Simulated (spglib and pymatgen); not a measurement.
Input:

```xyz
8
Lattice="3.2857 1.8970 2.6188 -3.2857 1.8970 2.6188 0.0000 -3.7940 2.6188" Properties=species:S:1:pos:R:3 pbc="T T T"
Ga    -1.6285     0.2375     3.0200
Ga     0.6086    -1.5291     3.0200
Ga     1.0199     1.2916     3.0200
Si     0.0000     0.0000     6.6109
Ni     0.0000     0.0000     1.0570
Ni     1.6341    -0.1709     4.8993
Ni    -0.6691     1.5007     4.8993
Ni    -0.9651    -1.3298     4.8993
```

Question: Find the space group, the conventional cell and the occupied Wyckoff positions.

Answer: Trigonal, point group 3, Pearson symbol hR8; the primitive cell holds 8 atoms. Sites, in one of the equivalent choices of origin:

Space group R3, hexagonal axes (No. 146); a = b = 6.5714 Å, c = 7.8565 Å, α = β = 90.00°, γ = 120.00°

```csv
atom,site,symmetry,x,y,z
Ga,9b,1,0.2916,0.3980,0.0511
Si,3a,3.,0.0000,0.0000,0.8415
Ni,3a,3.,0.0000,0.0000,0.1345
Ni,9b,1,0.0696,0.4330,0.2903
```

Structure: Materials Project mp-1224819, relaxed with DFT. Worked out with spglib and pymatgen to 0.01 Å.
